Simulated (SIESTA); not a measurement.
# Converging the SCF threshold: LiCl (I4mm, 2 atoms in the cell)

```xyz
2
Lattice="0.0000 2.5777 2.5777 2.5777 0.0000 2.5777 2.5777 2.5777 0.0000" Properties=species:S:1:pos:R:3 pbc="T T T"
Li     0.0000     0.0000     0.0500
Cl     2.5777     2.5777     2.5777
```

Level of theory: GGA PBEsol, numerical atomic orbitals DZP, PseudoDojo PBEsol standard norm-conserving potentials (rewritten from UPF to PSML) in SIESTA 5.4.2.

Base settings: XC.functional = GGA; XC.authors = PBEsol; potentials = PseudoDojo PBEsol standard; PAO.BasisSize = DZP; PAO.EnergyShift = 0.01 Ry; MeshCutoff = 400 Ry; kgrid.MonkhorstPack = 8 8 8; OccupationFunction = FD; ElectronicTemperature = 580.23 K; PAO.Polarization.NonPerturbative = true.

In this ladder: SCF.DM.Tolerance = default; SCF.DM.Converge = false; SCF.H.Converge = false; SCF.FreeE.Converge = true.

The mesh stays at the base's, so the ladder's end is converged at best in this setting alone.

Only quantities that move along the ladder and can be compared are tabulated.

The starting cell has typed, rounded lattice constants, without a prior relaxation at this level. Its lattice was rescaled by up to half a per cent. One atom was moved a little off its site on purpose. Values carry the incompleteness of an atom-centred basis.

| SCF.FreeE.Tolerance | free energy less the last step's (meV/atom) | pressure (GPa) | gap on the mesh (eV) |
|---|---|---|---|
| 1.0E-01 eV | 5.27 | -1.59 | 6.100 |
| 1.0E-02 eV | 0.00 | -1.77 | 6.274 |
| 1.0E-03 eV | 0.00 | -1.77 | 6.274 |
| 1.0E-04 eV | 0.00 | -1.77 | 6.274 |
| 1.0E-05 eV | 0.00 | -1.76 | 6.270 |
| 1.0E-06 eV | 0.00 | -1.76 | 6.270 |
| 1.0E-07 eV | 0.00 | -1.76 | 6.273 |
| 1.0E-08 eV | 0.00 | -1.76 | 6.273 |
| 1.0E-10 eV | 0.00 | -1.76 | 6.273 |
| 1.0E-12 eV | 0.00 | -1.76 | 6.273 |

Coarsest SCF.FreeE.Tolerance that holds the gap on the mesh within 0.05 eV of the last step, with all finer ones: 1.0E-02 eV; the step before is off by 0.17 eV.

Coarsest SCF.FreeE.Tolerance that holds the free energy within 1 meV/atom of the last step, with all finer ones: 1.0E-02 eV; the step before is off by 5.3 meV/atom.

Coarsest SCF.FreeE.Tolerance that holds the pressure within 0.1 GPa of the last step, with all finer ones: 1.0E-02 eV; the step before is off by 0.17 GPa.
